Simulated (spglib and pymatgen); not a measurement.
## Rb2LiGdCl6: a form to analyse

```cif
data_Cl24Gd4Li4Rb8
_chemical_formula_sum 'Rb8 Li4 Gd4 Cl24'
_space_group_name_H-M_alt 'Fm-3m'
_space_group_IT_number 225
_space_group_name_Hall '-F 4 2 3'
_cell_length_a 10.52741
_cell_length_b 10.52741
_cell_length_c 10.52741
_cell_angle_alpha 90.000
_cell_angle_beta 90.000
_cell_angle_gamma 90.000
loop_
_atom_site_label
_atom_site_type_symbol
_atom_site_symmetry_multiplicity
_atom_site_Wyckoff_symbol
_atom_site_fract_x
_atom_site_fract_y
_atom_site_fract_z
_atom_site_occupancy
Rb1 Rb 8 c 0.25000 0.25000 0.25000 1
Li1 Li 4 b 0.50000 0.50000 0.50000 1
Gd1 Gd 4 a 0.00000 0.00000 0.00000 1
Cl1 Cl 24 e 0.00000 0.00000 0.25314 1
```

Task: Treat the ions as point charges Rb +1, Li +1, Gd +3, Cl -1: what are the Madelung potentials and the lattice sum per formula unit?

Result: Ewald energy -71.87 eV per Rb2LiGdCl6 (-6934 kJ/mol). Potentials: Rb (8c) -7.37 V, Li (4b) -12.47 V, Gd (4a) -21.40 V, Cl (24e) 8.72 V (zero of potential: the cell average). This is the point-charge term alone, without repulsion, polarisation or covalency.

Structure: Materials Project mp-1113979, relaxed with DFT. By spglib and pymatgen, symprec 0.01 Å.
